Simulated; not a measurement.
Relaxations of different proposals for one formula. [Br3Si]+. Multiplicity 1 throughout.

Atoms are numbered as in this geometry, which each start damages in one way:

```xyz
4

Br     2.0194    -0.7332     0.0292
Si     0.0012    -0.0007     0.0000
Br    -1.6454    -1.3807    -0.0239
Br    -0.3752     2.1146    -0.0053
```
Charge +1, spin multiplicity 1.

Calculation: B3LYP (VWN5)/def2-TZVP, restricted as run.

```json
[
 {"": "A", "start": "positions of Si2 and Br4 exchanged", "first stationary point": "very flat minimum", "final structure": "lost Br–Si, Si–Br; formed Br–Br, Br–Br (bonds: 2 Br–Br, 1 Br–Si)", "point group": "C2v", "ΔE (kcal/mol)": "156.8"},
 {"": "B", "start": "bond Br1-Si2 stretched by 0.5 A", "first stationary point": "minimum", "final structure": "same bonds", "point group": "D3h", "ΔE (kcal/mol)": "0.0"},
 {"": "C", "start": "all coordinates scaled by 0.88", "first stationary point": "minimum", "final structure": "same bonds", "point group": "D3h", "ΔE (kcal/mol)": "0.0"},
 {"": "D", "start": "all coordinates scaled by 1.25", "first stationary point": "minimum", "final structure": "same bonds", "point group": "D3h", "ΔE (kcal/mol)": "0.0"}
]
```

ΔE is the electronic energy of the final structure above the lowest one found. Bonds are judged by distance (1.2 times the sum of covalent radii, 1.32 for bridging hydrogen, 1.5 where pieces are held stiffly; atoms across a flat four-ring of two O, N, S or halogen bridges, and doubly bridged s-block atoms, are not joined). An optimiser finds the nearest stationary point, so a lower structure may exist.
